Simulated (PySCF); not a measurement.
Gas-phase reaction: 4 CH2F → CHF + C2H5F + CH2F2

Energies from PySCF, thermal terms from the rigid-rotor harmonic-oscillator model, ideal gas at 1 bar. † marks an energy on the PBE0/def2-TZVP geometry and frequencies; other levels use their own. CCSD(T) freezes the core. 6-31G* has spherical d functions here. Open shells (unrestricted): CH2F (multiplicity 2); the rest are closed-shell singlets. B3LYP is the form with VWN-RPA correlation. CH2F, CHF: computed as isolated molecules; such fragments, hydroxides, amides, oligomers or adducts are transient or little studied in the gas. CCSD(T) isn't extrapolated to the basis-set limit.

```json
[
 {"level": "B3LYP/6-31G*", "ΔH°(298 K), kJ": "-424"},
 {"level": "CCSD(T)/def2-TZVPP†", "ΔH°(298 K), kJ": "-449"},
 {"level": "M06-2X/def2-TZVP†", "ΔH°(298 K), kJ": "(withheld)"},
 {"level": "PBE/def2-SVP", "ΔH°(298 K), kJ": "(withheld)"},
 {"level": "PBE/def2-TZVP†", "ΔH°(298 K), kJ": "(withheld)"},
 {"level": "PBE0/def2-TZVP", "ΔH°(298 K), kJ": "-400"},
 {"level": "LDA/def2-TZVP†", "ΔH°(298 K), kJ": "-493"},
 {"level": "ωB97M-V/def2-TZVP†", "ΔH°(298 K), kJ": "(withheld)"}
]
```

Question: Fill in the missing entries.

Answer: 
- M06-2X/def2-TZVP†, ΔH°(298 K), kJ: -446
- PBE/def2-SVP, ΔH°(298 K), kJ: -420
- PBE/def2-TZVP†, ΔH°(298 K), kJ: -408
- ωB97M-V/def2-TZVP†, ΔH°(298 K), kJ: -457
